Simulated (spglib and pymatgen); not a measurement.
Space group P2₁2₁2₁ (No. 19); a = 5.4393 Å, b = 9.3346 Å, c = 10.2114 Å, α = β = γ = 90.00°

| atom | site | symmetry | x | y | z |
|---|---|---|---|---|---|
| Nd | 4a | 1 | 0.0259 | 0.1043 | 0.4593 |
| Nd | 4a | 1 | 0.5331 | 0.2828 | 0.1376 |
| Te | 4a | 1 | 0.0418 | 0.4956 | 0.3566 |
| O | 4a | 1 | 0.7525 | 0.0856 | 0.0093 |
| O | 4a | 1 | 0.2200 | 0.1114 | 0.0663 |
| O | 4a | 1 | 0.3065 | 0.3619 | 0.3234 |
| O | 4a | 1 | 0.3341 | 0.0536 | 0.7861 |
| O | 4a | 1 | 0.1796 | 0.6362 | 0.2429 |
| O | 4a | 1 | 0.0693 | 0.8512 | 0.0231 |

### Question
How many optical modes are there at Γ, of which symmetry, and which show in IR and Raman spectra?

### Answer
Point group 222, 36 atoms in the primitive cell, 108 modes. Γ = 27A + 27B1 + 27B2 + 27B3. Acoustic: B1 + B2 + B3. IR active: 26B1 + 26B2 + 26B3. Raman active: 27A + 26B1 + 26B2 + 26B3. Silent: none. (Labels as in phonopy's character tables, standard setting.)

Structure: Materials Project mp-31318, relaxed with DFT. (spglib and pymatgen; tolerance 0.01 Å.)
